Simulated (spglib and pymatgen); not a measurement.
NdSbO$_{4}$: monoclinic, a = 7.6747 Å, b = 5.5152 Å, c = 7.6632 Å, α = 90.00°, β = 100.32°, γ = 90.00°.

Task: Give the spacings of the planes (223) and (121) and the angle between them.

Result: d(223) = 1.586 Å, d(121) = 2.405 Å, angle between normals 26.3°; both lie in the zone [-4 1 2].

Task: Give the spacings of the planes (010) and (3 -1 3) and the angle between them.

Result: d(010) = 5.515 Å, d(3 -1 3) = 1.570 Å, angle between normals 106.5°; both lie in the zone [1 0 -1].

Task: Compute d for (-2 1 3) and (1 -2 3) and their interplanar angle.

Result: d(-2 1 3) = 2.115 Å, d(1 -2 3) = 1.751 Å, angle between normals 79.7°; both lie in the zone [331].

The structure is the DFT-relaxed one (GGA, GGA+U or r2SCAN) of Materials Project entry mp-13195. Analysis: spglib and pymatgen, 0.01 Å.
